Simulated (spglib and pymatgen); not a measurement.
## CaH$_{4}$SeO$_{6}$: a form to analyse

An unreduced description of a crystal follows.

```
CaH4SeO6
1.0
    3.03957     7.39885     2.77949
   -9.98346    -9.59044    -7.10230
    8.88147     6.93801    12.23298
Ca H O Se
2 8 12 2
Direct
  0.55738   0.19093   0.64281
  0.55738   0.35219   0.14281
  0.03920   0.58925   0.96320
  0.05860   0.17834   0.63497
  0.05860   0.85032   0.13497
  0.05616   0.69280   0.65065
  0.05616   0.36478   0.15065
  0.07556   0.46665   0.32242
  0.03920   0.07647   0.46320
  0.07556   0.95387   0.82242
  0.99564   0.32533   0.33627
  0.99564   0.04297   0.83627
  0.98396   0.61944   0.95861
  0.13080   0.56126   0.32701
  0.11912   0.50015   0.94935
  0.35008   0.80397   0.79981
  0.35008   0.84585   0.29981
  0.11912   0.21779   0.44935
  0.76468   0.73915   0.98581
  0.76468   0.69727   0.48581
  0.13080   0.92368   0.82701
  0.98396   0.98186   0.45861
  0.55738   0.85340   0.14281
  0.55738   0.68972   0.64281
```

### Question
Find the space group, the conventional cell and the occupied Wyckoff positions.

### Answer
Monoclinic, point group 2/m, Pearson symbol mS48; the primitive cell holds 24 atoms. Sites, in one of the equivalent choices of origin:

Space group C2/c (No. 15); a = 6.689 Å, b = 15.559 Å, c = 5.880 Å, α = 90.00°, β = 116.30°, γ = 90.00°

```tsv
atom	site	symmetry	x	y	z
Ca	4e	2	0.0000	0.1694	0.7500
H	8f	1	0.2409	0.0064	0.0704
H	8f	1	0.2506	0.0860	0.2422
Se	4e	2	0.0000	0.3318	0.2500
O	8f	1	0.2809	0.1088	0.5565
O	8f	1	0.1037	0.2709	0.0930
O	8f	1	0.2133	0.0688	0.0658
```

Structure: Materials Project mp-24534, relaxed with DFT. Worked out with spglib and pymatgen to 0.01 Å.
